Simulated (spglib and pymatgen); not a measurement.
Space group P2₁/c (No. 14); a = 7.9372 Å, b = 6.1806 Å, c = 14.8077 Å, α = γ = 90.00°, β = 120.37°

| atom | site | symmetry | x | y | z |
|---|---|---|---|---|---|
| Ba | 4e | 1 | 0.1376 | 0.7367 | 0.1540 |
| Ba | 4e | 1 | 0.3891 | 0.2492 | 0.3812 |
| Y | 4e | 1 | 0.3605 | 0.2506 | 0.1295 |
| Fe | 4e | 1 | 0.8416 | 0.2353 | 0.0837 |
| O | 4e | 1 | 0.6548 | 0.2541 | 0.1291 |
| O | 4e | 1 | 0.1131 | 0.2757 | 0.1786 |
| O | 4e | 1 | 0.5299 | 0.4558 | 0.2724 |
| O | 4e | 1 | 0.2466 | 0.5508 | 0.0244 |
| O | 4e | 1 | 0.2044 | 0.4530 | 0.4786 |

List all atoms of the conventional cell.

36 atoms, in fractional coordinates:

```json
[
 {"atom": "Ba", "x": "0.1376", "y": "0.7367", "z": "0.1540"},
 {"atom": "Ba", "x": "0.1376", "y": "0.7633", "z": "0.6540"},
 {"atom": "Ba", "x": "0.8624", "y": "0.2367", "z": "0.3460"},
 {"atom": "Ba", "x": "0.8624", "y": "0.2633", "z": "0.8460"},
 {"atom": "Ba", "x": "0.3891", "y": "0.2492", "z": "0.3812"},
 {"atom": "Ba", "x": "0.3891", "y": "0.2508", "z": "0.8812"},
 {"atom": "Ba", "x": "0.6109", "y": "0.7492", "z": "0.1188"},
 {"atom": "Ba", "x": "0.6109", "y": "0.7508", "z": "0.6188"},
 {"atom": "Y", "x": "0.3605", "y": "0.2494", "z": "0.6295"},
 {"atom": "Y", "x": "0.3605", "y": "0.2506", "z": "0.1295"},
 {"atom": "Y", "x": "0.6395", "y": "0.7494", "z": "0.8705"},
 {"atom": "Y", "x": "0.6395", "y": "0.7506", "z": "0.3705"},
 {"atom": "Fe", "x": "0.1584", "y": "0.7353", "z": "0.4163"},
 {"atom": "Fe", "x": "0.1584", "y": "0.7647", "z": "0.9163"},
 {"atom": "Fe", "x": "0.8416", "y": "0.2353", "z": "0.0837"},
 {"atom": "Fe", "x": "0.8416", "y": "0.2647", "z": "0.5837"},
 {"atom": "O", "x": "0.3452", "y": "0.7459", "z": "0.8709"},
 {"atom": "O", "x": "0.3452", "y": "0.7541", "z": "0.3709"},
 {"atom": "O", "x": "0.6548", "y": "0.2459", "z": "0.6291"},
 {"atom": "O", "x": "0.6548", "y": "0.2541", "z": "0.1291"},
 {"atom": "O", "x": "0.1131", "y": "0.2243", "z": "0.6786"},
 {"atom": "O", "x": "0.1131", "y": "0.2757", "z": "0.1786"},
 {"atom": "O", "x": "0.8869", "y": "0.7243", "z": "0.8214"},
 {"atom": "O", "x": "0.8869", "y": "0.7757", "z": "0.3214"},
 {"atom": "O", "x": "0.4701", "y": "0.5442", "z": "0.7276"},
 {"atom": "O", "x": "0.4701", "y": "0.9558", "z": "0.2276"},
 {"atom": "O", "x": "0.5299", "y": "0.0442", "z": "0.7724"},
 {"atom": "O", "x": "0.5299", "y": "0.4558", "z": "0.2724"},
 {"atom": "O", "x": "0.2466", "y": "0.5508", "z": "0.0244"},
 {"atom": "O", "x": "0.2466", "y": "0.9492", "z": "0.5244"},
 {"atom": "O", "x": "0.7534", "y": "0.0508", "z": "0.4756"},
 {"atom": "O", "x": "0.7534", "y": "0.4492", "z": "0.9756"},
 {"atom": "O", "x": "0.2044", "y": "0.0470", "z": "0.9786"},
 {"atom": "O", "x": "0.2044", "y": "0.4530", "z": "0.4786"},
 {"atom": "O", "x": "0.7956", "y": "0.5470", "z": "0.5214"},
 {"atom": "O", "x": "0.7956", "y": "0.9530", "z": "0.0214"}
]
```

The structure is the DFT-relaxed one (GGA, GGA+U or r2SCAN) of Materials Project entry mp-1204162. Analysis: spglib and pymatgen, 0.01 Å.
